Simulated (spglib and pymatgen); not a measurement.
Space group Pnma (No. 62); a = 16.3836 Å, b = 3.4687 Å, c = 6.2048 Å, α = β = γ = 90.00°

```
atom  site  symmetry       x       y       z
----  ----  --------  ------  ------  ------
Ge      4c       .m.  0.0708  0.7500  0.4375
Ge      4c       .m.  0.2320  0.2500  0.6598
Ge      4c       .m.  0.1115  0.2500  0.9115
Pt      4c       .m.  0.1707  0.2500  0.2920
Pt      4c       .m.  0.4932  0.2500  0.3035
```

Task: Generate every atomic position in the conventional cell.

Result: 20 atoms, in fractional coordinates:

```json
[
 {"atom": "Ge", "x": "0.0708", "y": "0.7500", "z": "0.4375"},
 {"atom": "Ge", "x": "0.4292", "y": "0.2500", "z": "0.9375"},
 {"atom": "Ge", "x": "0.5708", "y": "0.7500", "z": "0.0625"},
 {"atom": "Ge", "x": "0.9292", "y": "0.2500", "z": "0.5625"},
 {"atom": "Ge", "x": "0.2320", "y": "0.2500", "z": "0.6598"},
 {"atom": "Ge", "x": "0.2680", "y": "0.7500", "z": "0.1598"},
 {"atom": "Ge", "x": "0.7320", "y": "0.2500", "z": "0.8402"},
 {"atom": "Ge", "x": "0.7680", "y": "0.7500", "z": "0.3402"},
 {"atom": "Ge", "x": "0.1115", "y": "0.2500", "z": "0.9115"},
 {"atom": "Ge", "x": "0.3885", "y": "0.7500", "z": "0.4115"},
 {"atom": "Ge", "x": "0.6115", "y": "0.2500", "z": "0.5885"},
 {"atom": "Ge", "x": "0.8885", "y": "0.7500", "z": "0.0885"},
 {"atom": "Pt", "x": "0.1707", "y": "0.2500", "z": "0.2920"},
 {"atom": "Pt", "x": "0.3293", "y": "0.7500", "z": "0.7920"},
 {"atom": "Pt", "x": "0.6707", "y": "0.2500", "z": "0.2080"},
 {"atom": "Pt", "x": "0.8293", "y": "0.7500", "z": "0.7080"},
 {"atom": "Pt", "x": "0.0068", "y": "0.7500", "z": "0.8035"},
 {"atom": "Pt", "x": "0.4932", "y": "0.2500", "z": "0.3035"},
 {"atom": "Pt", "x": "0.5068", "y": "0.7500", "z": "0.6965"},
 {"atom": "Pt", "x": "0.9932", "y": "0.2500", "z": "0.1965"}
]
```

Structure: Materials Project mp-542587, relaxed with DFT. (spglib and pymatgen; tolerance 0.01 Å.)
